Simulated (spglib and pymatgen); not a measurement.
**ScB2 in P6/mmm**

```cif
data_B2Sc
_chemical_formula_sum 'Sc1 B2'
_space_group_name_H-M_alt 'P6/mmm'
_space_group_IT_number 191
_space_group_name_Hall '-P 6 2'
_cell_length_a 3.14541
_cell_length_b 3.14541
_cell_length_c 3.53540
_cell_angle_alpha 90.000
_cell_angle_beta 90.000
_cell_angle_gamma 120.000
loop_
_atom_site_label
_atom_site_type_symbol
_atom_site_symmetry_multiplicity
_atom_site_Wyckoff_symbol
_atom_site_fract_x
_atom_site_fract_y
_atom_site_fract_z
_atom_site_occupancy
Sc1 Sc 1 a 0.00000 0.00000 0.00000 1
B1 B 2 d 0.33333 0.66667 0.50000 1
```

### Question
How many optical modes are there at Γ, of which symmetry, and which show in IR and Raman spectra?

### Answer
Point group 6/mmm, 3 atoms in the primitive cell, 9 modes. Γ = B1g + E2g + 2A2u + 2E1u. Acoustic: A2u + E1u. IR active: A2u + E1u. Raman active: E2g. Silent: B1g. (Labels as in phonopy's character tables, standard setting.)

Coordinates from mp-2252 of the Materials Project (computed, not measured). Worked out with spglib and pymatgen to 0.01 Å.
